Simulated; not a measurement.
# C on Al(111): change of the work function

How does C on the fcc site change the work function of Al(111) as the layer fills?

Calculated with an electronic-structure code; plane-wave DFT, PBE, built-in PAW (set soft_1); PAW set soft_1.

Report form: the programs' logs are mostly left out.

### Step 1. The starting structure

The cell holds 4 atoms: 4 Al. Its edges and angles: a = 2.864 Å, b = 2.864 Å, c = 25.015 Å, α = 90.0°, β = 90.0°, γ = 60.0°. Vacuum lies along c.

### Step 2. The clean slab

The bare slab comes first, as the zero from which every change is counted. The two lowest layers are held at bulk places and the upper ones relax. The dipole correction removes the false field that a one-sided slab makes across the periodic vacuum, so each face gets a flat vacuum level of its own.

input.yaml

```yaml
crystal:
  lattice:
    - [2.8637824638, 0.0, 0.0]
    - [1.4318912319, 2.4801083646, 0.0]
    - [0.0, 0.0, 25.0148057707]
  atoms:
    - { symbol: Al, position: [0.0, 0.0, 0.3597869231] }
    - { symbol: Al, position: [0.3333333333, 0.3333333333, 0.4532623077] }
    - { symbol: Al, position: [0.6666666667, 0.6666666667, 0.5467376923] }
    - { symbol: Al, position: [0.0, 0.0, 0.6402130769] }
kpoints:
  mp_grid: { grid: [12, 12, 1] }
hamiltonian:
  xc: pbe
  pseudopotentials: { kind: paw, paw: { folder: soft_1 } }
scf:
  occupations: { method: fermi_dirac, width: 0.1 }
  convergence: { dr2_threshold: 1.0e-08 }
efield:
  axis: 3
  dipole_correction: true
  ramp_position: 0.97
  ramp_width: 0.06
relax:
  f_tol: 0.02
  max_steps: 60
  constraints: [{ sites: [0, 1] }]
output:
  write_potential: true
  write_density: true
  volumetric_format: npy
```

Launch:

```
> dft run input.yaml --threads 2 --pin off --max-ram 4096MiB --backend cpu --events-out ev --progress --plain --runs-dir out
```

Run time: 2.8 s. Hardware: 2 threads of Intel Xeon 6975P-C (Granite Rapids), shared host; peak memory 0.43 GiB; 5.4 s of CPU time.

Relaxation path:

```tsv
step	energy less that of the first step (eV)	largest force component (eV/Å)
1	0.0000	0.1323
2	-0.0032	0.0571
3	-0.0034	0.0025
```

Forces are held to the 6 operations that the run works with; a distortion that breaks them can't arise in this run.

The atoms that moved most (Å):

```tsv
atom	dx	dy	dz	length
Al4	0.000	0.000	-0.058	0.058
Al3	0.000	0.000	-0.053	0.053
```

Numbers from this step:

```yaml
energy_at_zero_smearing: -2149.2535 eV
work_function_upper_face: 4.020 eV
dipole_along_the_normal: -6.16e-5 e·Å
```

Running mean over 2.338 Å of the planar mean; the ramp of the sawtooth is left out. Electron's electrostatic potential energy less the Fermi level against z:

```tsv
z (Å)	electron's electrostatic potential energy less the Fermi level (eV)
4	4.02
5	4.01
6	3.92
7	2.91
8	-1.000
9	-3.91
10	-4.08
11	-4.11
12	-4.28
13	-4.27
14	-4.12
15	-4.10
16	-3.88
17	-0.823
18	3.02
19	3.93
20	4.01
21	4.02
```

The relaxation took 3 steps and lowered the energy by 0.0034 eV; the largest force on the free atoms ends at 0.0025 eV/Å.

The work function of the upper face is 4.02 eV.

### Step 3. The covered slab, k-mesh 4×4×1, coverage 0.111 ML

System of this step: Al36C (C/Al(111)). The cell holds 37 atoms: 36 Al and 1 C. Cell: a = 8.591 Å, b = 8.591 Å, c = 26.133 Å, α = 90.0°, β = 90.0°, γ = 60.0°. Vacuum lies along c.

The clean slab as it ended is repeated in the plane and the adsorbate is set on one face; the cell's size fixes the coverage, and the k-mesh shrinks with it to keep the sampling density about even. Adsorbate and upper layers relax, since the dipole depends on the height.

input.yaml

```yaml
crystal:
  lattice:
    - [8.5913473915, 0.0, 0.0]
    - [4.2956736957, 7.4403250937, 0.0]
    - [0.0, 0.0, 26.1327963654]
  atoms:
    - { symbol: Al, position: [0.0, 0.0, 0.3443948315] }
    - { symbol: Al, position: [0.1111111111, 0.1111111111, 0.4338712334] }
    - { symbol: Al, position: [0.2222222222, 0.2222222222, 0.5213171334] }
    - { symbol: Al, position: [0.0, 0.0, 0.6105957713] }
    - { symbol: Al, position: [0.0, 0.3333333333, 0.3443948315] }
    - { symbol: Al, position: [0.1111111111, 0.4444444444, 0.4338712334] }
    - { symbol: Al, position: [0.2222222222, 0.5555555556, 0.5213171334] }
    - { symbol: Al, position: [0.0, 0.3333333333, 0.6105957713] }
[... 25 atom lines left out ...]
    - { symbol: Al, position: [0.7777777778, 0.7777777778, 0.4338712334] }
    - { symbol: Al, position: [0.8888888889, 0.8888888889, 0.5213171334] }
    - { symbol: Al, position: [0.6666666667, 0.6666666667, 0.6105957713] }
    - { symbol: C, position: [0.1111111111, 0.1111111111, 0.6556051685] }
kpoints:
  mp_grid: { grid: [4, 4, 1] }
hamiltonian:
  xc: pbe
  pseudopotentials: { kind: paw, paw: { folder: soft_1 } }
scf:
  occupations: { method: fermi_dirac, width: 0.1 }
  convergence: { dr2_threshold: 1.0e-08 }
efield:
  axis: 3
  dipole_correction: true
  ramp_position: 0.97
  ramp_width: 0.06
relax:
  f_tol: 0.02
  max_steps: 60
  constraints:
    - { sites: [0, 1, 4, 5, 8, 9, 12, 13, 16, 17, 20, 21, 24, 25, 28, 29, 32, 33] }
output:
  write_potential: true
  write_density: true
  volumetric_format: npy
```

Run time: 68 s. Hardware: 2 threads; peak memory 2 GiB; 2.2 min of CPU time.

Relaxation path:

```tsv
step	energy less that of the first step (eV)	largest force component (eV/Å)
1	0.0000	1.7466
2	-0.2364	1.2431
3	-0.3557	0.2723
4	-0.3664	0.0297
5	-0.3669	0.0080
```

The run keeps the 6 symmetry operations that it works with, so distortions that break them were not tested.

The atoms that moved most (Å):

```tsv
atom	dx	dy	dz	length
C37	0.000	0.000	-0.252	0.252
Al8	0.000	0.110	0.154	0.189
Al16	0.096	-0.055	0.154	0.189
Al4	-0.096	-0.055	0.154	0.189
Al20	0.032	0.018	-0.096	0.103
Al24	0.000	-0.037	-0.096	0.103
Al32	-0.032	0.018	-0.096	0.103
Al19	0.011	0.007	-0.045	0.047
```

Final coordinates:

```xyz
37
Lattice="8.5913 0.0000 0.0000 4.2957 7.4403 0.0000 0.0000 0.0000 26.1328" Properties=species:S:1:pos:R:3
Al    0.0000    0.0000    9.0000
Al    1.4319    0.8267   11.3383
Al    2.8496    1.6452   13.6457
Al   -0.0955   -0.0551   16.1106
Al    1.4319    2.4801    9.0000
Al    2.8638    3.3068   11.3383
Al    4.2842    4.1401   13.5786
Al    1.4319    2.5904   16.1106
Al    2.8638    4.9602    9.0000
Al    4.2957    5.7869   11.3383
Al    5.7276    6.6300   13.6457
Al    2.8843    4.9484   15.9523
Al    2.8638    0.0000    9.0000
Al    4.2957    0.8267   11.3383
Al    5.7276    1.6402   13.5786
Al    2.9593   -0.0551   16.1106
Al    4.2957    2.4801    9.0000
Al    5.7276    3.3068   11.3383
Al    7.1709    4.1401   13.5786
Al    4.3273    2.4984   15.8606
Al    5.7276    4.9602    9.0000
Al    7.1595    5.7869   11.3383
Al    8.5751    6.6230   13.6360
Al    5.7276    4.9237   15.8606
Al    5.7276    0.0000    9.0000
Al    7.1595    0.8267   11.3383
Al    8.6055    1.6452   13.6457
Al    5.7276    0.0237   15.9523
Al    7.1595    2.4801    9.0000
Al    8.5913    3.3068   11.3383
Al   10.0232    4.1148   13.6360
Al    7.1278    2.4984   15.8606
Al    8.5913    4.9602    9.0000
Al   10.0232    5.7869   11.3383
Al   11.4713    6.6230   13.6360
Al    8.5708    4.9484   15.9523
C     1.4319    0.8267   16.8805
```

Numbers from this step:

| Property | Result |
| --- | --- |
| energy at zero smearing | -19592.7098 eV |
| work function, upper face | 4.373 eV |
| work function, lower face | 3.968 eV |
| dipole along the normal | -0.1428 e·Å |
| step between the vacuum levels | 0.4043 eV |

Running mean over 2.338 Å of the planar mean; the ramp of the sawtooth is left out. The electron's electrostatic potential energy less the Fermi level by z:

```tsv
z (Å)	electron's electrostatic potential energy less the Fermi level (eV)
4	3.97
5	3.96
6	3.88
7	2.88
8	-1.01
9	-3.91
10	-4.08
11	-4.11
12	-4.29
13	-4.28
14	-4.09
15	-4.00
16	-4.11
17	-1.17
18	2.97
19	4.26
20	4.36
21	4.37
22	4.37
23	4.37
```

The relaxation took 5 steps and lowered the energy by 0.37 eV; the largest force on the free atoms ends at 0.0080 eV/Å.

The covered face has 4.37 eV, +0.35 eV against the clean one; the bare back face has moved by -0.05 eV, a measure of how thin the slab is.

### Step 4. Adsorbate added, k-mesh 6×6×1, coverage 0.25 ML

System of this step: Al16C (C/Al(111)). The cell holds 17 atoms: 16 Al and 1 C. Its edges and angles: a = 5.728 Å, b = 5.728 Å, c = 26.133 Å, α = 90.0°, β = 90.0°, γ = 60.0°. Vacuum lies along c.

Another coverage, to see how the dipoles act on each other as their distance changes.

input.yaml

```yaml
crystal:
  lattice:
    - [5.7275649276, 0.0, 0.0]
    - [2.8637824638, 4.9602167292, 0.0]
    - [0.0, 0.0, 26.1327963654]
  atoms:
    - { symbol: Al, position: [0.0, 0.0, 0.3443948315] }
    - { symbol: Al, position: [0.1666666667, 0.1666666667, 0.4338712334] }
    - { symbol: Al, position: [0.3333333333, 0.3333333333, 0.5213171334] }
    - { symbol: Al, position: [0.0, 0.0, 0.6105957713] }
    - { symbol: Al, position: [0.0, 0.5, 0.3443948315] }
    - { symbol: Al, position: [0.1666666667, 0.6666666667, 0.4338712334] }
    - { symbol: Al, position: [0.3333333333, 0.8333333333, 0.5213171334] }
    - { symbol: Al, position: [0.0, 0.5, 0.6105957713] }
    - { symbol: Al, position: [0.5, 0.0, 0.3443948315] }
    - { symbol: Al, position: [0.6666666667, 0.1666666667, 0.4338712334] }
    - { symbol: Al, position: [0.8333333333, 0.3333333333, 0.5213171334] }
    - { symbol: Al, position: [0.5, 0.0, 0.6105957713] }
    - { symbol: Al, position: [0.5, 0.5, 0.3443948315] }
    - { symbol: Al, position: [0.6666666667, 0.6666666667, 0.4338712334] }
    - { symbol: Al, position: [0.8333333333, 0.8333333333, 0.5213171334] }
    - { symbol: Al, position: [0.5, 0.5, 0.6105957713] }
    - { symbol: C, position: [0.1666666667, 0.1666666667, 0.6556051685] }
kpoints:
  mp_grid: { grid: [6, 6, 1] }
hamiltonian:
  xc: pbe
  pseudopotentials: { kind: paw, paw: { folder: soft_1 } }
scf:
  occupations: { method: fermi_dirac, width: 0.1 }
  convergence: { dr2_threshold: 1.0e-08 }
efield:
  axis: 3
  dipole_correction: true
  ramp_position: 0.97
  ramp_width: 0.06
relax:
  f_tol: 0.02
  max_steps: 60
  constraints: [{ sites: [0, 1, 4, 5, 8, 9, 12, 13] }]
output:
  dos: { projected: true, e_range: [-8, 4] }
  write_potential: true
  write_density: true
  volumetric_format: npy
  elf: true
```

Run time: 25 s. Hardware: 2 threads; peak memory 0.93 GiB; 48 s of CPU time.

The steps of the relaxation:

```tsv
step	energy less that of the first step (eV)	largest force component (eV/Å)
1	0.0000	1.9036
2	-0.2289	1.3137
3	-0.3332	0.6492
4	-0.3659	0.0331
5	-0.3664	0.0115
```

Forces are held to the 6 operations that the run works with; a distortion that breaks them can't arise in this run.

The atoms that moved most (Å):

```tsv
atom	dx	dy	dz	length
C17	0.000	0.000	-0.208	0.208
Al4	-0.071	-0.041	0.166	0.185
Al12	0.071	-0.041	0.166	0.185
Al8	0.000	0.082	0.166	0.185
Al16	0.000	0.000	-0.116	0.116
Al3	-0.019	-0.011	-0.009	0.024
Al7	0.000	0.022	-0.009	0.024
Al11	0.019	-0.011	-0.009	0.024
```

Final coordinates:

```
Al C
1.0
     5.72756    0.00000    0.00000
     2.86378    4.96022    0.00000
     0.00000    0.00000   26.13280
Al C
16 1
Direct
  0.00000 0.00000 0.34439
  0.16667 0.16667 0.43387
  0.33113 0.33113 0.52097
  0.99177 0.99177 0.61694
  0.00000 0.50000 0.34439
  0.16667 0.66667 0.43387
  0.33113 0.83773 0.52097
  0.99177 0.51646 0.61694
  0.50000 0.00000 0.34439
  0.66667 0.16667 0.43387
  0.83773 0.33113 0.52097
  0.51646 0.99177 0.61694
  0.50000 0.50000 0.34439
  0.66667 0.66667 0.43387
  0.83333 0.83333 0.52213
  0.50000 0.50000 0.60615
  0.16667 0.16667 0.64765
```

Numbers from this step:

```yaml
energy_at_zero_smearing: -8846.4288 eV
work_function_upper_face: 5.008 eV
work_function_lower_face: 3.965 eV
dipole_along_the_normal: -0.1638 e·Å
step_between_the_vacuum_levels: 1.043 eV
```

The density of states has structure finer than the step of the table below, so its rows give means over 0.25 eV, whole bins alone (the curve runs from -8 to 1.98 eV). Peaks (eV: height): -6.350: 17.0, -5.080: 13.3, -4.390: 13.7, -2.980: 16.5, -2.590: 21.1, 0.120: 14.0, 1.290: 16.5.

Table of density of states by energy, zero at the Fermi level; means over each step:

```tsv
energy (eV)	density of states (states/eV a cell)
-7.75	3.01
-7.50	5.49
-7.25	2.95
-7.00	3.24
-6.75	3.37
-6.50	2.77
-6.25	6.16
-6.00	3.58
-5.75	4.92
-5.50	3.17
-5.25	4.55
-5.00	6.38
-4.75	4.64
-4.50	6.83
-4.25	4.33
-4.00	5.38
-3.75	6.16
-3.50	6.62
-3.25	4.25
-3.00	6.68
-2.75	7.23
-2.50	7.76
-2.25	5.83
-2.00	8.63
-1.75	4.85
-1.50	6.57
-1.25	8.23
-1.00	8.37
-0.75	8.75
-0.50	7.47
-0.25	6.50
0.00	4.32
0.25	7.11
0.50	6.01
0.75	7.80
1.00	8.23
1.25	9.16
1.50	7.70
1.75	8.06
```

Projected DOS per atom over height of the atomic layer and energy from the Fermi level. Layers: Al4 Al4 Al4 Al4 C from below.

Ten even steps from '_' (0.05 states/eV) to '@' (1.29 states/eV), each cell a mean:
```
----::::..
==----::--
--::::::==
--::::..::
::......::
--::::::**
------::@@
::::::::%%
::::::::++
::::..::++
------::++
::......--
::::::::==
........==
::::::....
::::::::::
........__
........__
..::::..__
......____
........__
__....____
```
Columns: height of the atomic layer (Å) from 9 to 16.9 (not evenly spaced); rows upwards: energy from the Fermi level (eV) from -7.96 to 1.95.

Electrostatic potential energy in the ca plane at fractional y = 0.167, with atoms of Al and C within 0.2 Å of it. With pseudopotentials it is smooth inside the atoms' cores, unlike the true potential.

Ten even steps from '0' (-16 eV) to '9' (5 eV), each cell a mean:
```
41146776667752014776323689999999999999999999
41146776667762014775312579999999999999999999
64457752125765346776544688999999999999999999
76677511411677667887767789999999999999999999
87787406950577778888777889999999999999999999
87777504730677778888777889999999999999999999
65567631113676557887655789999999999999999999
42246765456764225776423678999999999999999999
31136777677752014675313689999999999999999999
42247765456763125776544679999999999999999999
65567630003676556788764237999999999999999999
87777504730577777888860002899999999999999999
87787406950577778888860001899999999999999999
76677511311677667888761004999999999999999999
54457752125765346777655568999999999999999999
```
Columns run along c (16.0 Å, from fractional 0.33 to 0.94 of the cell; values clipped at the 3rd and 97th percentile), rows up along a (5.7 Å). Atoms in or near the plane, at fractional coordinates: Al at (0.43, 0.17), Al at (0.43, 0.67), C at (0.65, 0.17).

ELF in the ca plane at fractional y = 0.167, with atoms of Al and C within 0.2 Å of it. It is the smooth field of the valence electrons, not physical close to the nuclei.

Ten even steps from '0' (0.00) to '9' (0.84), each cell a mean:
```
97665566766555677655456887531000000000000000
98665566766555577665544543210000000000000000
88766666567666776555776532100000000000000000
77766752126777664335788742100000000000000000
66666741415876653235799752100000000000000000
67666741115776654335799752100000000000000000
88766764346777765445787642100000000000000000
88766666666666677655655432100000000000000000
97665566766555577655445665321000000000000000
88766666666666677544568998642100000000000000
88766664346767775333589999864210000000000000
67666741115777764213587469975210000000000000
66666741415777764213576138975210000000000000
77766752126777775323589789974210000000000000
88766666566667776434579999753100000000000000
```
Columns run along c (16.0 Å, from fractional 0.33 to 0.94 of the cell), rows up along a (5.7 Å). Atoms in or near the plane, at fractional coordinates: Al at (0.43, 0.17), Al at (0.43, 0.67), C at (0.65, 0.17).

Valence density in the ca plane at fractional y = 0.167, with atoms of Al and C within 0.2 Å of it. It is the smooth field of the valence electrons, not physical close to the nuclei.

Values in e/Å³, 8 rows by 16 columns, each cell a mean:
```
0.2 0.2 0.2 0.2 0.2 0.2 0.2 0.2 0.2 0.1 0.0 0.0 0.0 0.0 0.0 0.0
0.2 0.2 0.2 0.2 0.2 0.2 0.1 0.2 0.1 0.0 0.0 0.0 0.0 0.0 0.0 0.0
0.2 0.2 0.1 0.1 0.2 0.2 0.1 0.2 0.1 0.0 0.0 0.0 0.0 0.0 0.0 0.0
0.2 0.2 0.2 0.2 0.2 0.2 0.1 0.2 0.1 0.0 0.0 0.0 0.0 0.0 0.0 0.0
0.2 0.2 0.2 0.2 0.2 0.2 0.2 0.2 0.2 0.1 0.0 0.0 0.0 0.0 0.0 0.0
0.2 0.2 0.2 0.2 0.2 0.2 0.1 0.3 0.8 0.3 0.0 0.0 0.0 0.0 0.0 0.0
0.2 0.2 0.1 0.1 0.2 0.2 0.1 0.3 1.5 0.6 0.0 0.0 0.0 0.0 0.0 0.0
0.2 0.2 0.2 0.2 0.2 0.2 0.1 0.3 0.9 0.3 0.0 0.0 0.0 0.0 0.0 0.0
```
Columns run along c (16.0 Å, from fractional 0.33 to 0.94 of the cell), rows up along a (5.7 Å). Atoms in or near the plane, at fractional coordinates: Al at (0.43, 0.17), Al at (0.43, 0.67), C at (0.65, 0.17).

The relaxation took 5 steps and lowered the energy by 0.37 eV; the largest force on the free atoms ends at 0.011 eV/Å.

By hand: a sheet of dipoles makes a step −p/(ε₀A) in the electron's potential. With e/ε₀ = 180.95 V·Å, p = -0.1638 e·Å and A = 28.41 Å², that is −180.95 × (-0.1638) / 28.41 = +1.043 eV, and the two vacuum levels of the run differ by +1.043 eV.

The covered face has 5.01 eV, +0.99 eV against the clean one; the bare back face has moved by -0.05 eV, a measure of how thin the slab is.

(Continued in part 2 of 2.)

[Logs are printed without paths, hosts, clocks, repeated set-up lines and the standing remarks that a program may print on its own settings, such as how far it seeks lower states.]

[Hosts, paths, dates, database ids (printed as entryN), source tags and the programs' standing remarks are cut or masked in the printed files.]

[Maps of the electrostatic potential energy from the program leave out the sawtooth potential of an applied field or a dipole correction, so their vacuum need not be flat; planar profiles and work functions include it.]

[The density of states shown here was stored with 400 of the rows of the run's finer table, so its peaks can read low, often by over a quarter, or be missed, and its means over a window can be off by a tenth or more.]
